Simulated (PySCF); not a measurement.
Gas-phase reaction: 2 SiF3NH2 + 2 NH + 3 H2 → 2 SiH2(NH2)2 + 3 F2

Method: PySCF energies plus ideal-gas RRHO corrections (1 bar). † marks an energy on the PBE0/def2-TZVP geometry and frequencies; other levels use their own. CCSD(T) freezes the core. Open shells (unrestricted): NH (multiplicity 3); the rest are closed-shell singlets. SiF3NH2, SiH2(NH2)2: computed as isolated molecules; such fragments, hydroxides, amides, oligomers or adducts are transient or little studied in the gas. CCSD(T) isn't extrapolated to the basis-set limit.

```csv
level,"ΔH°(298 K), kJ"
CCSD(T)/def2-TZVPP†,___
PBE/def2-SVP,___
PBE0/def2-QZVP†,1554
r2SCAN/def2-TZVP†,1597
LDA/def2-TZVP†,___
ωB97M-V/def2-TZVP†,1572
```

Question: What belongs in the gaps?

Answer: 
- CCSD(T)/def2-TZVPP†, ΔH°(298 K), kJ: 1613
- PBE/def2-SVP, ΔH°(298 K), kJ: 1312
- LDA/def2-TZVP†, ΔH°(298 K), kJ: 1337
